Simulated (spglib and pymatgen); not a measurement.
# SrZrO$_{3}$: one structure

This cell was written in a non-standard basis with a shifted origin.

```xyz
10
Lattice="-1.0623 0.8994 -8.2520 -1.8819 -5.8587 8.0905 -1.5128 4.3707 -3.5723" Properties=species:S:1:pos:R:3 pbc="T T T"
O     -3.0842    -1.9973     4.2301
O     -1.5012    -0.7966     2.0355
O     -1.8037    -1.2602    -2.2195
O     -2.4017    -3.6120     1.8446
O     -3.6154    -1.5476     0.1041
O     -0.9031     1.5552    -2.0285
Sr    -2.1433     0.9321     0.1849
Sr    -2.6744     1.3818    -3.9411
Zr    -3.8809    -1.3227    -1.9589
Zr    -3.3498    -1.7724     2.1671
```

### Question
What is the symmetry of this crystal? Give space group, standard cell and sites.

### Answer
Tetragonal, point group 4/mmm, Pearson symbol tI20; the primitive cell holds 10 atoms. Sites, in one of the equivalent choices of origin:

Space group I4/mcm (No. 140); a = b = 5.7697 Å, c = 8.3686 Å, α = β = γ = 90.00°

```json
[
 {"atom": "Sr", "site": "4b", "symmetry": "-42m", "x": "0.0000", "y": "0.5000", "z": "0.2500"},
 {"atom": "Zr", "site": "4c", "symmetry": "4/m..", "x": "0.0000", "y": "0.0000", "z": "0.0000"},
 {"atom": "O", "site": "8h", "symmetry": "m.2m", "x": "0.1918", "y": "0.3082", "z": "0.0000"},
 {"atom": "O", "site": "4a", "symmetry": "422", "x": "0.0000", "y": "0.0000", "z": "0.2500"}
]
```

Coordinates from mp-5076 of the Materials Project (computed, not measured). (spglib and pymatgen; tolerance 0.01 Å.)
